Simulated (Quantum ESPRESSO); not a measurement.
Field gradients of Ba4S3O from PBE PAW (JTH datasets; density from pw.x of a modified build of Quantum ESPRESSO, gradients reconstructed from it by a script). The input of pw.x:

```
&CONTROL
  calculation = 'scf'
  prefix = 'x'
  pseudo_dir = './pseudo'
  outdir = './out'
  tprnfor = .true.
/
&SYSTEM
  ibrav = 0
  nat = 8
  ntyp = 3
  ecutwfc = 45
  ecutrho = 180
  occupations = 'fixed'
  nbnd = 36
/
&ELECTRONS
  conv_thr = 1e-11
/
ATOMIC_SPECIES
Ba 137.327 Ba.GGA_PBE-JTH.UPF
O 15.999 O.GGA_PBE-JTH.UPF
S 32.060 S.GGA_PBE-JTH.UPF
CELL_PARAMETERS angstrom
    6.302582202000     0.000000000000     0.000000000000
    0.000000000000     6.302582202000     0.000000000000
    0.000000000000     0.000000000000     6.302582202000
ATOMIC_POSITIONS crystal
Ba     0.000000000000     0.000000000000     0.000000000000
O      0.500000000000     0.000000000000     0.000000000000
Ba     0.000000000000     0.500000000000     0.500000000000
S      0.500000000000     0.500000000000     0.500000000000
Ba     0.500000000000     0.000000000000     0.500000000000
S      0.000000000000     0.000000000000     0.500000000000
Ba     0.500000000000     0.500000000000     0.000000000000
S      0.000000000000     0.500000000000     0.000000000000
K_POINTS automatic
4 4 4 0 0 0
```
The cell was made here from a computed Materials Project entry: one of 4 S replaced by O, cell and atoms relaxed (PBE without dispersion, pw.x of Quantum ESPRESSO, symmetry kept). The parent is BaS in Fm-3m; whether this form has been observed was not checked. The swapped cell is a model, not a known phase. Stability against distortions was not tested.

Vzz is the sum of three terms, each taken along its main axis: the smooth valence density, the ions (nucleus and frozen core) with the augmentation charges of all other spheres, and the all-electron minus smooth density in the atom's own sphere. The split hangs on the datasets.  Cores are frozen. Ba had no test against all-electron runs. Spin–orbit coupling is left out, a limit on Ba.

```tsv
site	smooth valence density	ions and other spheres	own sphere	Vzz (a.u.)
Ba1 (atoms 1, 5, 7)	0.029	-0.025	[?]	[?]
```

Question: Fill in the missing entries.

Answer: 
- Ba1 (atoms 1, 5, 7), own sphere: 0.626
- Ba1 (atoms 1, 5, 7), Vzz (a.u.): 0.631
